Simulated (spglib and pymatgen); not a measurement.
K6Cu(SiO4)2: triclinic, a = 6.2823 Å, b = 6.7515 Å, c = 7.6147 Å, α = 83.46°, β = 87.66°, γ = 69.85°.

**Question.** Give the spacings of the planes (112) and (0 -2 3) and the angle between them.

**Answer.** d(112) = 3.222 Å, d(0 -2 3) = 1.874 Å, angle between normals 63.1°; both lie in the zone [7 -3 -2].

**Question.** Compute d for (1 -1 1) and (122) and their interplanar angle.

**Answer.** d(1 -1 1) = 3.258 Å, d(122) = 2.631 Å, angle between normals 88.0°; both lie in the zone [-4 -1 3].

**Question.** Give the spacings of the planes (2 1 -1) and (-1 2 -1) and the angle between them.

**Answer.** d(2 1 -1) = 2.824 Å, d(-1 2 -1) = 2.279 Å, angle between normals 93.9°; both lie in the zone [135].

Coordinates from mp-560675 of the Materials Project (computed, not measured). (spglib and pymatgen; tolerance 0.01 Å.)
